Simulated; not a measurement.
Input and output of a self-consistent single point for the (100) slab of HfB2 (cut from a parent of space group no. 191; 9 atoms in the cell) (unnamed code).

Level of theory: PBE (plane waves, PAW; the unnamed code).

```
CELL_PARAMETERS angstrom
      3.14942     0.00000     0.00000
      0.00000     3.49044     0.00000
      0.00000     0.00000    21.27328
ATOMIC_POSITIONS crystal
  Hf 0.25000 0.00000 0.37179
  B  0.75000 0.50000 0.32905
  B  0.75000 0.50000 0.41452
  Hf 0.75000 0.00000 0.50000
  B  0.25000 0.50000 0.45726
  B  0.25000 0.50000 0.54274
  Hf 0.25000 0.00000 0.62821
  B  0.75000 0.50000 0.58548
  B  0.75000 0.50000 0.67095
```

Reference input (self-consistent single point, DFT, PBE, plane waves, default PAW files): basis.ecutwfc = 420 eV; kpoints.mp_grid.grid = 10 9 1; hamiltonian.xc = pbe; hamiltonian.pseudopotentials = {kind: paw} (the program's default PAW files); scf.occupations.method = gaussian; scf.occupations.width = 0.1 eV. This run's input differs from it in these lines:

Input for the unnamed code:
```diff
@@ -17,3 +17,3 @@
 basis:
-  ecutwfc: 420.0
+  ecutwfc: 505.0
 kpoints:
```

The program printed (abridged):

```
SCF iter   1: F=—  HF=-48102.543437 eV  |F-HF|=—  |Δ(HF+E_count)|=         —  Δρ=4.52e-3  dr2=3.49e-1  ethr=1.77e-3  ⟨swp⟩=8.2  Hψ=7672  notcnv=0  defer=16
all-band conjugate gradients solve this SCF's bands
preconditioner: auto → LDOS
SCF iter   2: F=—  HF=-48102.515850 eV  |F-HF|=—  |Δ(HF+E_count)|=   2.76e-2  Δρ=1.73e-3  dr2=1.27e-2  ethr=3.63e-4  ⟨swp⟩=2.0  Hψ=2413  notcnv=0  defer=92
   [... lines left out ...]
SCF iter   5: F=—  HF=-48102.516253 eV  |F-HF|=—  |Δ(HF+E_count)|=   2.60e-4  Δρ=8.17e-5  dr2=4.09e-5  ethr=3.68e-7  ⟨swp⟩=2.3  Hψ=3210  notcnv=0  defer=92
SCF iter   6: F=—  HF=-48102.516100 eV  |F-HF|=—  |Δ(HF+E_count)|=   1.52e-4  Δρ=2.07e-5  dr2=1.83e-6  ethr=4.26e-8  ⟨swp⟩=2.1  Hψ=2730  notcnv=0  defer=90
SCF iter   7: F=—  HF=-48102.516101 eV  |F-HF|=—  |Δ(HF+E_count)|=   6.12e-7  Δρ=8.05e-6  dr2=1.49e-7  ethr=1.91e-9  ⟨swp⟩=2.4  Hψ=3068  notcnv=0  defer=90
SCF iter   8: F=-48102.516101 eV  HF=-48102.516101 eV  |F-HF|=3.94e-8  |Δ(HF+E_count)|=   8.34e-8  Δρ=3.91e-6  dr2=4.40e-8  ethr=1.04e-10  ⟨swp⟩=14.8  Hψ=9690  notcnv=0
SCF 1 converged in 8 iterations: F = -48102.516101 eV  dr2 = 4.40e-8
Free energy (F): -48102.516101 eV
Internal energy: -48102.497768 eV  (E = F + TS)
E sigma→0 (E₀):  -48102.506935 eV
Entropy (-TS):   -0.018333 eV (-2.037 meV/atom)
Fermi energy:    4.438212 eV
--- Forces (eV/Å), atoms counted from 1 ---
  atom   1  Hf     0.00000000     0.00000000    -1.78530304
  atom   2  B      0.00000000     0.00000000     1.55918343
  atom   3  B      0.00000000     0.00000000    -0.13614274
  atom   4  Hf    -0.00000000     0.00000000     0.00000000
  atom   5  B      0.00000000     0.00000000     0.00082354
  atom   6  B      0.00000000     0.00000000    -0.00082354
  atom   7  Hf     0.00000000     0.00000000     1.78530304
  atom   8  B      0.00000000     0.00000000     0.13614274
  atom   9  B      0.00000000     0.00000000    -1.55918343
--- Stress (GPa, compression-positive) ---
       -3.747956       0.000000       0.000000
        0.000000      -4.398506       0.000000
        0.000000       0.000000      -0.759325
  P = ⅓ Tr σ = -2.9686 GPa (-29.686 kbar)
  The stress holds the Pulay correction. Without it, at fixed plane waves, as pw.x and ABINIT print it: P = -2.9748 GPa
```

The run converged in 8 iterations. Against the reference run the free energy goes down by 1.3 meV/atom and the largest force stays at 1.785 eV/Å.

The starting cell has typed, rounded lattice constants, without a prior relaxation at this level. The slab is cut from that crystal, and its faces are unrelaxed. Its lattice was rescaled by up to half a per cent. Spin-orbit coupling is off. Spin polarisation is off, though cut faces can carry moments; the slab shows no gap. Forces in this geometry exceed 1 eV/Å.
